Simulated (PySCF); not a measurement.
Br3Si, SMILES Br[Si](Br)Br, multiplicity 2.

The structure is a stationary point at PBE0-D3(BJ)/def2-SVP. The isomer is the one that the SMILES or the coordinates give; other isomers of the formula were not compared.

Two levels are set side by side: PBE/def2-TZVP (PySCF) and M06-2X/def2-TZVP (PySCF). Same geometry, gas phase. Differences are taken from unrounded values.

| quantity | M06-2X |
|---|---|
| α-spin orbital gap (eV) | 7.63 |
| β-spin orbital gap (eV) | 6.81 |
| dipole moment (D) | 0.65 |
| mean polarisability (bohr³) | 85.4 |

### Question
What does PBE give, and how far is it from M06-2X? (The exact figures need the calculation; the answer reports its results.)

### Answer

```csv
quantity,PBE,PBE minus M06-2X
α-spin orbital gap (eV),3.89,-3.73
β-spin orbital gap (eV),2.84,-3.97
dipole moment (D),0.32,-0.33
mean polarisability (bohr³),89.3,3.9
```

Loosely held outer electrons make PBE densities more polarisable. Differences between two approximate levels are no errors against the true value.

Rough cost on one machine, each run with all the roots and properties that it gave: M06-2X against PBE within a factor of 2.
